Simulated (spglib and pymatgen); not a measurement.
**KLiCoO2 in C2/m**

```cif
data_Co4K4Li4O8
_chemical_formula_sum 'K4 Li4 Co4 O8'
_space_group_name_H-M_alt 'C2/m'
_space_group_IT_number 12
_space_group_name_Hall '-C 2y'
_cell_length_a 10.90742
_cell_length_b 3.38881
_cell_length_c 8.36646
_cell_angle_alpha 90.000
_cell_angle_beta 120.585
_cell_angle_gamma 90.000
loop_
_atom_site_label
_atom_site_type_symbol
_atom_site_symmetry_multiplicity
_atom_site_Wyckoff_symbol
_atom_site_fract_x
_atom_site_fract_y
_atom_site_fract_z
_atom_site_occupancy
K1 K 4 i 0.16451 0.00000 0.12753 1
Li1 Li 4 i 0.33967 0.00000 0.55515 1
Co1 Co 4 i 0.03891 0.00000 0.67869 1
O1 O 4 i 0.46194 0.00000 0.19652 1
O2 O 4 i 0.16451 0.00000 0.56417 1
```

### Question
Describe the stacking of atomic layers parallel to (100) and the surface mesh of an ideal cut.

### Answer
Surface mesh 3.389 Å × 8.366 Å, angle 90.0°, area 28.35 Å². The stacking repeats (up to a lateral shift) every 4.695 Å. Layers (atoms within 0.1 Å grouped), per mesh:

```csv
layer,height (Å),atoms,formal charge,gap to next (Å)
1,0.01,O K Li,0,1.17
2,1.18,Co O,0,0.72
3,1.91,O Co,0,1.17
4,3.08,Li K O,0,1.63
```

With formal charges K +1, Li +1, Co +2, O -2: every layer is neutral, Tasker type I (non-polar).

The structure is the DFT-relaxed one (GGA, GGA+U or r2SCAN) of Materials Project entry mp-753408. By spglib and pymatgen, symprec 0.01 Å.
